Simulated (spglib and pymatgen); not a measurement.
**Hf5ScSi4: a form to analyse**

Hf5ScSi4: tetragonal, a = 7.0276 Å, b = 7.0276 Å, c = 3.7113 Å, α = 90.00°, β = 90.00°, γ = 90.00°.

Task: Give the spacings of the planes (-1 2 2) and (012) and the angle between them.

Result: d(-1 2 2) = 1.598 Å, d(012) = 1.794 Å, angle between normals 18.4°; both lie in the zone [2 2 -1].

Task: Give the spacings of the planes (121) and (221) and the angle between them.

Result: d(121) = 2.398 Å, d(221) = 2.065 Å, angle between normals 16.0°; both lie in the zone [0 1 -2].

Task: Give the spacings of the planes (221) and (323) and the angle between them.

Result: d(221) = 2.065 Å, d(323) = 1.044 Å, angle between normals 25.0°; both lie in the zone [4 -3 -2].

Structure: Materials Project mp-1224366, relaxed with DFT. Worked out with spglib and pymatgen to 0.01 Å.
